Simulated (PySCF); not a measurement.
Gas-phase reaction: Br₂ + 4 SiH₃ ⇌ SiBr₂ + 3 SiH₄

Energies from PySCF, thermal terms from the rigid-rotor harmonic-oscillator model, ideal gas at 1 bar. 'Table' is the NASA 1993 thermochemical table (part measured, part estimated). After a fit of one offset per element over all species, the range-separated, M06-2X, PBE0/def2-QZVP and CCSD(T)/def2-TZVPP enthalpies, where run, lie to one side of the table for SiH₃ (-20 kJ/mol): a fault of the table's entry, another state or a shared error of the levels is possible; this was not checked at source. † marks an energy on the PBE0/def2-TZVP geometry and frequencies; other levels use their own. MP2 freezes the core. 6-31G* has spherical d functions here. Open shells (unrestricted): SiH₃ (multiplicity 2); the rest are closed-shell singlets. B3LYP is the form with VWN-RPA correlation. Br: all electrons, no relativistic terms. For this reaction the table lies outside the span of B3LYP, CCSD(T), M06-2X, MP2, PBE0, r2SCAN, ωB97M-V, ωB97X-V in their largest bases here; which side is off was not settled. MP2 isn't extrapolated to the basis-set limit; its ΔH°(298 K) is -747.8 kJ in def2-SVP and -776.7 kJ in def2-TZVPP. The harmonic model lacks anharmonicity and excited electronic states, which grow with temperature; levels with a mode under 35 cm⁻¹ are left out. The table's entry may be an old estimate for SiH₃, SiBr₂ (not checked at source).

```json
[
 {"level": "table", "ΔH°(298 K), kJ": "-817.7", "minus table": "-", "ΔG°(1600 K), kJ": "-506.7"},
 {"level": "B3LYP/6-31G*", "ΔH°(298 K), kJ": "-736.7", "minus table": "81.0", "ΔG°(1600 K), kJ": "-423.4"},
 {"level": "B3LYP/def2-TZVP†", "ΔH°(298 K), kJ": "-741.5", "minus table": "76.2", "ΔG°(1600 K), kJ": "-427.6"},
 {"level": "HF/def2-TZVP†", "ΔH°(298 K), kJ": "-618.9", "minus table": "198.8", "ΔG°(1600 K), kJ": "-305.0"},
 {"level": "MP2/def2-TZVPP†", "ΔH°(298 K), kJ": "-776.7", "minus table": "41.0", "ΔG°(1600 K), kJ": "-462.8"},
 {"level": "PBE/def2-TZVP†", "ΔH°(298 K), kJ": "-728.0", "minus table": "89.7", "ΔG°(1600 K), kJ": "-414.1"},
 {"level": "PBE0/def2-SVP†", "ΔH°(298 K), kJ": "-730.0", "minus table": "87.7", "ΔG°(1600 K), kJ": "-416.1"},
 {"level": "PBE0/def2-TZVP", "ΔH°(298 K), kJ": "-729.8", "minus table": "87.9", "ΔG°(1600 K), kJ": "-415.9"},
 {"level": "ωB97X-V/def2-TZVP†", "ΔH°(298 K), kJ": "-777.1", "minus table": "40.6", "ΔG°(1600 K), kJ": "-463.2"}
]
```
